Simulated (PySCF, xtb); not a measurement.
AlCl2, SMILES [Cl][Al+][Cl], charge +1.

GFN2-xTB (xtb) at its own geometry gives an orbital gap of 4.00 eV.

Geometry optimised at ωB97X-D3(BJ)/def2-TZVP. The spin state was assumed, not searched. The isomer is the one that the SMILES or the coordinates give; other isomers of the formula were not compared.

Task: What does PySCF with M06-2X/def2-TZVPD give? (Estimate from the structure and the level; the computed values follow.)

Result: gap 9.12 eV (levels -17.24 and -8.12 eV).
